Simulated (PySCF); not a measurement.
SMILES C([SiH3])[SiH2]O (GFN2-xTB optimised geometry):

```
12

O      2.410     0.197    -1.306
Si     1.813    -0.565     0.000
C     -0.089    -0.565     0.000
Si    -0.908     1.144     0.000
H      2.131     1.077    -1.544
H      2.368    -1.901    -0.181
H      2.289     0.076     1.230
H     -0.439    -1.121     0.869
H     -0.441    -1.120    -0.871
H     -0.495     1.901    -1.191
H     -0.509     1.900     1.190
H     -2.368     1.009    -0.022
```

Level of theory: B3LYP/def2-TZVP run with PySCF.

**Question.** What are the frontier orbital energies and the dipole moment?

**Answer.** HOMO-2 -9.32 eV, HOMO-1 -8.57 eV, HOMO -8.19 eV, LUMO -0.09 eV, LUMO+1 0.27 eV; dipole moment 1.19 D.

Meta-Löwdin charges at B3LYP/def2-TZVP: O1 -0.76, Si2 0.92, C3 -0.71, Si4 0.52, H5 0.35, H6 -0.12, H7 -0.15, H8 0.14, H9 0.13, H10 -0.12, H11 -0.11, H12 -0.10.
